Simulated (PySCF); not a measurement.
Gas-phase reaction: SnHF₃ + SF + H ⇌ SnH₂F₂ + SF₂

Energies from PySCF, thermal terms from the rigid-rotor harmonic-oscillator model, ideal gas at 1 bar. † marks an energy on the PBE0/def2-TZVP geometry and frequencies; other levels use their own. MP2 freezes the core. Open shells (unrestricted): SF (multiplicity 2, electronic degeneracy 4), H (multiplicity 2); the rest are closed-shell singlets. Spin-orbit splitting is ignored; it lowers the true energy and changes the entropy of SF. Sn: scalar-relativistic def2 core potential, no spin-orbit coupling. SnHF₃, SnH₂F₂: computed as isolated molecules; such fragments, hydroxides, amides, oligomers or adducts are transient or little studied in the gas. MP2 isn't extrapolated to the basis-set limit; its ΔH°(298 K) is -146.3 kJ in def2-SVP and -188.5 kJ in def2-TZVPP. The harmonic model lacks anharmonicity and excited electronic states, which grow with temperature; levels with a mode under 35 cm⁻¹ are left out.

| level | ΔE electronic, kJ | ΔH°(298 K), kJ | ΔS°(298 K), J/K | ΔG°(800 K), kJ |
|---|---|---|---|---|
| HF/def2-TZVP† | -105 | -92 | -105 | -4 |
| M06-2X/def2-TZVP† | -207 | -194 | -105 | -106 |
| MP2/def2-SVP† | -160 | -146 | -105 | -58 |
| PBE/def2-SVP | -211 | -198 | -105 | -110 |
| PBE0/def2-SVP† | -204 | -191 | -105 | -103 |
ΔH° is lowest at PBE/def2-SVP and highest at HF/def2-TZVP†. No reference value is set beside these.
